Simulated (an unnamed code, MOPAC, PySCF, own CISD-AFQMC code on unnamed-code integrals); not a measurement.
Constitutional and geometric isomers with formula CHNS. Isolated molecules, 0 K electronic values unless said otherwise. Strings in code marks are SMILES.

Quantity: electronic energy of isomers of CHNS relative to `N=C=S`, in kcal/mol. AFQMC values (own CISD-AFQMC code on the unnamed code integrals) carry a statistical error of up to ±0.35 kcal/mol (one standard error) and the bias of the phaseless constraint. Semi-empirical values (MOPAC) are differences of heats of formation.

Level 1: composite: frozen-core CCSD(T) with HF/cc-pVQZ and the correlation energy extrapolated as X^-3 from cc-pVTZ and cc-pVQZ, plus phaseless AFQMC minus CCSD(T) in cc-pVDZ // B3LYP-D3(BJ)/def2-TZVP (unnamed code)
Level 2: B3LYP-D3(BJ)/def2-TZVP (PySCF)
Level 3: PBE-D3(BJ)/def2-TZVP // B3LYP-D3(BJ)/def2-TZVP (PySCF)
Level 4: PM6 // B3LYP-D3(BJ)/def2-TZVP (MOPAC)

| species | level 2 | level 3 | level 4 |
|---|---|---|---|
| `N#CS` | 12.4 | 15.3 | -1.50 |

**Question.** What does level 1 give for each?

**Answer.** 
- `N#CS`: 8.09
